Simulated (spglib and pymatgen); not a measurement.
Space group P-6 (No. 174); a = b = 9.140 Å, c = 3.437 Å, α = β = 90.00°, γ = 120.00°

```
atom  site  symmetry       x       y       z
----  ----  --------  ------  ------  ------
Li      1a      -6..  0.0000  0.0000  0.0000
Li      1d      -6..  0.3333  0.6667  0.5000
Fe      3j       m..  0.3940  0.2237  0.0000
Fe      3k       m..  0.2234  0.2913  0.5000
Fe      3k       m..  0.5388  0.1138  0.5000
Fe      3j       m..  0.0908  0.3812  0.0000
P       3k       m..  0.2501  0.0605  0.5000
P       1e      -6..  0.6667  0.3333  0.0000
P       3j       m..  0.0840  0.6245  0.0000
```

Problem. Generate every atomic position in the conventional cell.

Solution. 21 atoms, in fractional coordinates:

```json
[
 {"atom": "Li", "x": "0.0000", "y": "0.0000", "z": "0.0000"},
 {"atom": "Li", "x": "0.3333", "y": "0.6667", "z": "0.5000"},
 {"atom": "Fe", "x": "0.3940", "y": "0.2237", "z": "0.0000"},
 {"atom": "Fe", "x": "0.7763", "y": "0.1703", "z": "0.0000"},
 {"atom": "Fe", "x": "0.8297", "y": "0.6060", "z": "0.0000"},
 {"atom": "Fe", "x": "0.0679", "y": "0.7766", "z": "0.5000"},
 {"atom": "Fe", "x": "0.2234", "y": "0.2913", "z": "0.5000"},
 {"atom": "Fe", "x": "0.7087", "y": "0.9321", "z": "0.5000"},
 {"atom": "Fe", "x": "0.5388", "y": "0.1138", "z": "0.5000"},
 {"atom": "Fe", "x": "0.5750", "y": "0.4612", "z": "0.5000"},
 {"atom": "Fe", "x": "0.8862", "y": "0.4250", "z": "0.5000"},
 {"atom": "Fe", "x": "0.0908", "y": "0.3812", "z": "0.0000"},
 {"atom": "Fe", "x": "0.2904", "y": "0.9092", "z": "0.0000"},
 {"atom": "Fe", "x": "0.6188", "y": "0.7096", "z": "0.0000"},
 {"atom": "P", "x": "0.2500", "y": "0.0605", "z": "0.5000"},
 {"atom": "P", "x": "0.8105", "y": "0.7500", "z": "0.5000"},
 {"atom": "P", "x": "0.9395", "y": "0.1895", "z": "0.5000"},
 {"atom": "P", "x": "0.6667", "y": "0.3333", "z": "0.0000"},
 {"atom": "P", "x": "0.0840", "y": "0.6245", "z": "0.0000"},
 {"atom": "P", "x": "0.3755", "y": "0.4595", "z": "0.0000"},
 {"atom": "P", "x": "0.5405", "y": "0.9160", "z": "0.0000"}
]
```

The structure is the DFT-relaxed one (GGA, GGA+U or r2SCAN) of Materials Project entry mp-760680. Worked out with spglib and pymatgen to 0.01 Å.
